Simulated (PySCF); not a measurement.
C₃H₆O₂Si, SMILES C[C@H]1O[SiH2]C1=O. Geometry optimised at PBE-D3(BJ)/def2-SVP. The structure was generated by enumeration; whether it is a known compound was not checked.

Give the equilibrium geometry at PBE-D3(BJ)/def2-SVP (PySCF confirms it by a frequency run) as Cartesian coordinates in Å. (The exact figures need the calculation; the answer reports its results.)


```xyz
12

C      2.1391    -0.0839    -0.0528
C      0.7315    -0.6553    -0.0701
O      0.0798    -0.5946     1.2220
Si    -1.3108     0.3075     0.7855
C     -0.2866     0.1828    -0.9020
O     -0.2461     0.5191    -2.0570
H      2.5704    -0.1224    -1.0731
H      2.1303     0.9705     0.2895
H      2.7839    -0.6680     0.6326
H      0.7421    -1.7064    -0.4488
H     -2.6043    -0.4532     0.9131
H     -1.4440     1.6164     1.5181
```
